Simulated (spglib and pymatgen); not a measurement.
# PrIn₂Rh in Cmcm

Space group Cmcm (No. 63); a = 4.454 Å, b = 10.320 Å, c = 7.966 Å, α = β = γ = 90.00°

```
atom  site  symmetry       x       y       z
----  ----  --------  ------  ------  ------
Pr      4c       m2m  0.0000  0.5660  0.2500
In      8f       m..  0.0000  0.1476  0.5510
Rh      4c       m2m  0.0000  0.2859  0.2500
```

Problem. What layers does a cut along (010) meet, and what is the surface unit cell?

Solution. Surface mesh 4.454 Å × 7.966 Å, angle 90.0°, area 35.48 Å². The stacking repeats (up to a lateral shift) every 5.160 Å. Layers (atoms within 0.1 Å grouped), per mesh:

| layer | height (Å) | atoms | gap to next (Å) |
|---|---|---|---|
| 1 | 0.00 | Pr | 0.84 |
| 2 | 0.84 | In2 | 0.69 |
| 3 | 1.53 | Rh | 0.74 |
| 4 | 2.27 | Rh | 0.69 |
| 5 | 2.96 | In2 | 0.84 |
| 6 | 3.80 | Pr | 1.36 |

Coordinates from mp-1206512 of the Materials Project (computed, not measured). By spglib and pymatgen, symprec 0.01 Å.
